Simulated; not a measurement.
# Is the response still linear at 0.25 V/Å? 1T-SnSTe under 1T-ZnBrI, AC

The dipole of a slab grows in proportion to a weak field along its normal. Does the weak-field slope carry to a strong field?

Set-up. Plane waves with PAW datasets (the program's set soft_2), r2SCAN-D4; atoms held at their relaxed places, 18 Å of vacuum, dipole correction, cell area 13.11 Å², 12×12 k-points, smearing 0.05 eV. Without field the slab has no gap over 0.05 eV.

| run | field (V/Å) | dipole (e·Å) |
| --- | --- | --- |
| run 1 | −0.03 | −0.09718 |
| run 2 | 0.00 | −0.07454 |
| run 3 | 0.03 | −0.05182 |
| run 4 | 0.25 | ? |

**Question.** What value belongs in the row marked “?”, and how far can the other rows tell?

A least-squares line through the 3 rows shown has slope 0.756000 and intercept −0.074513; no row lies more than 0.00003 e·Å off it. A perfect conductor with that slope would be 180.95 × 0.75600 / 13.11 = 10.43 Å thick. At 0.25 it gives 0.756000 × 0.25 + (−0.074513) = 0.11449 e·Å, beyond the rows fitted. Rounding and scatter of the rows alone allow about ±0.00022 e·Å there.

The run itself gives 0.12576 e·Å: a miss of +0.01127 e·Å. That is 6.0 % of the induced dipole, a departure from the straight line.

**Limits.** Ions are held, so this is the electronic response. Of the series that stay linear within 1 %, this collection keeps about one in seven, and it keeps all that bend. With a small gap or none the response hangs on mesh and smearing, which were not varied here. Spin-orbit coupling is left out, which changes the bands of elements this heavy.

Measured cost of this study's runs, whether or not they are used above (ZnSnTeSIBr, 6 atoms), all on 8 threads of Arm Neoverse V2, shared host:

| run | level | k-mesh | cutoff | runs | wall time |
| --- | --- | --- | --- | --- | --- |
| cell relaxation | r2SCAN-D4 | 12×12×1 | 500 eV | 1 | 2.6 min |
| SCF, bands and DOS | r2SCAN-D4 | 12×12×1 | 500 eV | 2 | 27 to 28 s each |
| SCF and bands | r2SCAN-D4 | 12×12×1 | 500 eV | 4 | 22 to 24 s each |
| SCF | LDA | 6×6×1 | 420 eV | 2 | 2.3 s each |
| SCF | PBE | 6×6×1 | 420 eV | 2 | 2.4 s each |
| SCF | r2SCAN | 6×6×1 | 500 eV | 2 | 6.4 to 7.2 s each |
| SCF | HSE06 | 6×6×1 | 420 eV | 2 | 34 s each |
